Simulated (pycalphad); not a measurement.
**Effect of Mn content in Al-Fe-Mn**

Source of the numbers: pycalphad with the COST 507 light-alloy database (1999); pressure 1 atm. These are 1990s assessments: newer ones move some temperatures and phases. Amounts are mole fractions of atoms.

```
alloy                    liquidus (°C)  first solid  solidus (°C)                       phases at 377 °C
-----------------------  -------------  -----------  ------------  -------------------------------------
Al-1.38Fe-0.08Mn (at.%)            705      AL13FE4           654              FCC_A1 0.94, AL13FE4 0.06
Al-1.38Fe-0.16Mn (at.%)            709      AL13FE4           654  FCC_A1 0.93, AL13FE4 0.06, AL6MN 0.02
Al-1.38Fe-0.32Mn (at.%)            715      AL13FE4           654  FCC_A1 0.91, AL6MN 0.05, AL13FE4 0.04
Al-1.38Fe-0.48Mn (at.%)            720      AL13FE4           654  FCC_A1 0.89, AL6MN 0.09, AL13FE4 0.02
Al-1.38Fe-0.64Mn (at.%)            724      AL13FE4           654  FCC_A1 0.87, AL6MN 0.13, AL13FE4 0.01
Al-1.38Fe-1.28Mn (at.%)            739      AL13FE4           654                FCC_A1 0.81, AL6MN 0.19
```

Database names, with the compositions (at.%) that they take in these runs: AL13FE4: Al 76 Fe 21-23 Mn 1-3; AL6MN: Al 86 Fe 7-10 Mn 4-8. FCC_A1 is fcc.
